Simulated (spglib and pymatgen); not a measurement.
Space group P2₁/c (No. 14); a = 9.791 Å, b = 6.439 Å, c = 9.892 Å, α = γ = 90.00°, β = 103.31°

```csv
atom,site,symmetry,x,y,z
Si,4e,1,0.7505,0.4287,0.1439
Cl,4e,1,0.4112,0.0760,0.3017
Cl,4e,1,0.0809,0.9328,0.1937
Cl,4e,1,0.2020,0.4251,0.0201
Cl,4e,1,0.6949,0.1319,0.0921
```

Q: What layers does a cut along (010) meet, and what is the surface unit cell?

A: Surface mesh 9.791 Å × 9.892 Å, angle 103.3°, area 94.25 Å². The stacking repeats (up to a lateral shift) every 6.439 Å. Layers (atoms within 0.1 Å grouped), per mesh:

```csv
layer,height (Å),atoms,formal charge,gap to next (Å)
1,0.00,Cl,-1,0.38
2,0.38,Cl3 Si,+1,0.93
3,1.32,Cl3 Si,+1,0.38
4,1.70,Cl,-1,1.52
5,3.22,Cl,-1,0.38
6,3.60,Cl3 Si,+1,0.93
7,4.53,Cl3 Si,+1,0.38
8,4.92,Cl,-1,1.52
```

With formal charges Si +4, Cl -1: the layers are charged, but a repeat unit that starts at layer 1 has no dipole, Tasker type II (non-polar for that cut).

Structure: Materials Project mp-28391, relaxed with DFT. By spglib and pymatgen, symprec 0.01 Å.
